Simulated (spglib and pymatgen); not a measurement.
Simulated powder pattern, Cu Kα, λ = 1.54184 Å (kinematic, ideal powder, no thermal factors, no anomalous dispersion; the 14 strongest lines at most, above 1 %, up to 2θ = 90°):

| 2θ (°) | I/Imax (%) |
|---|---|
| 16.05 | 22 |
| 22.77 | 11 |
| 25.50 | 16 |
| 32.86 | 22 |
| 34.86 | 100 |
| 36.37 | 25 |
| 47.80 | 11 |
| 48.02 | 12 |
| 49.51 | 9.8 |
| 54.07 | 14 |
| 55.44 | 8.8 |
| 61.51 | 10 |
| 69.33 | 11 |
| 80.56 | 8.4 |

**Question.** Pick the candidate that matches the pattern.
A) NdAl3Cu, I4mm (No. 107), a = b = 4.2145 Å, c = 10.6071 Å, α = β = γ = 90.00°
B) Nd2MgCu2, P4/mbm (No. 127), a = b = 7.8114 Å, c = 3.8057 Å, α = β = γ = 90.00°
C) Nd2CdCu2, Cmmm (No. 65), a = 4.2568 Å, b = 14.4736 Å, c = 3.7256 Å, α = β = γ = 90.00°
D) NdMgSn, I4/mmm (No. 139), a = b = 4.5023 Å, c = 16.2164 Å, α = β = γ = 90.00°

**Answer.** B, Nd2MgCu2, P4/mbm (No. 127), a = b = 7.8114 Å, c = 3.8057 Å, α = β = γ = 90.00°

Other candidates: Nd2CdCu2, DFT-relaxed, Materials Project mp-1069287; NdMgSn, DFT-relaxed, Materials Project mp-1077034; NdAl3Cu, DFT-relaxed, Materials Project mp-1069375.

Coordinates from mp-16638 of the Materials Project (computed, not measured). Analysis: spglib and pymatgen, 0.01 Å.
